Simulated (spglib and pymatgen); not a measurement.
# Rb$_{3}$ErCl$_{6}$ in C2/c

Space group C2/c (No. 15); a = 25.806 Å, b = 7.896 Å, c = 12.699 Å, α = γ = 90.00°, β = 99.53°

```
atom  site  symmetry       x       y       z
----  ----  --------  ------  ------  ------
Rb      8f         1  0.4500  0.2484  0.0666
Rb      8f         1  0.3457  0.1865  0.3552
Rb      8f         1  0.1618  0.1865  0.2999
Er      4e         2  0.0000  0.2157  0.2500
Er      4c        -1  0.2500  0.2500  0.0000
Cl      8f         1  0.3276  0.0505  0.0812
Cl      8f         1  0.0586  0.4447  0.1790
Cl      8f         1  0.1769  0.0402  0.0342
Cl      8f         1  0.0590  0.0295  0.6957
Cl      8f         1  0.0581  0.2244  0.4362
Cl      8f         1  0.2496  0.3900  0.1873
```

Task: How many optical modes are there at Γ, of which symmetry, and which show in IR and Raman spectra?

Result: Point group 2/m, 40 atoms in the primitive cell, 120 modes. Γ = 28Ag + 29Bg + 31Au + 32Bu. Acoustic: Au + 2Bu. IR active: 30Au + 30Bu. Raman active: 28Ag + 29Bg. Silent: none. (Labels as in phonopy's character tables, standard setting.)

Structure: Materials Project mp-1209416, relaxed with DFT. Worked out with spglib and pymatgen to 0.01 Å.
